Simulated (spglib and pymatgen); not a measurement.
```
LaZn2
1.0
   -2.33500     3.79847     3.74100
    2.33500    -3.79847     3.74100
    2.33500     3.79847    -3.74100
La Zn
2 4
Direct
  0.79205   0.54205   0.25000
  0.20795   0.45795   0.75000
  0.77346   0.83618   0.93728
  0.22654   0.16382   0.06272
  0.39890   0.83618   0.56272
  0.60110   0.16382   0.43728
```

### Question
Give the reciprocal lattice vectors (with 2π) and the volume of the Brillouin zone.

### Answer
rows in 1/Å:
```
0.0000  0.8271  0.8398
1.3454  0.0000  0.8398
1.3454  0.8271  0.0000
```

Zone volume 1.869 Å⁻³.

### Question
Reduce the Γ-centred 6×6×6 Monkhorst–Pack mesh by symmetry and time reversal: how many points are left?

### Answer
46 of 216.

### Question
Give a standard band path and its points in this reciprocal basis.

### Answer
Several could match; the one computed here: the path of Hinuma et al. (seekpath, lattice type oI3): Γ–X, X–F_0, Σ_0–Γ, Γ–Λ_0, G_0–X, Γ–R, R–W, W–S, S–Γ, Γ–T, T–W.

```json
[
 {"point": "Γ", "k1": "0.0000", "k2": "0.0000", "k3": "0.0000"},
 {"point": "X", "k1": "0.5000", "k2": "-0.5000", "k3": "0.5000"},
 {"point": "F_0", "k1": "0.3445", "k2": "-0.3445", "k3": "0.6555"},
 {"point": "Σ_0", "k1": "-0.3445", "k2": "0.3445", "k3": "0.3445"},
 {"point": "Λ_0", "k1": "0.4925", "k2": "0.4925", "k3": "-0.4925"},
 {"point": "G_0", "k1": "0.5075", "k2": "-0.4925", "k3": "0.4925"},
 {"point": "R", "k1": "0.0000", "k2": "0.5000", "k3": "0.0000"},
 {"point": "W", "k1": "0.2500", "k2": "0.2500", "k3": "0.2500"},
 {"point": "S", "k1": "0.5000", "k2": "0.0000", "k3": "0.0000"},
 {"point": "T", "k1": "0.0000", "k2": "0.0000", "k3": "0.5000"}
]
```

Structure: Materials Project mp-567258, relaxed with DFT. Worked out with spglib and pymatgen to 0.01 Å.
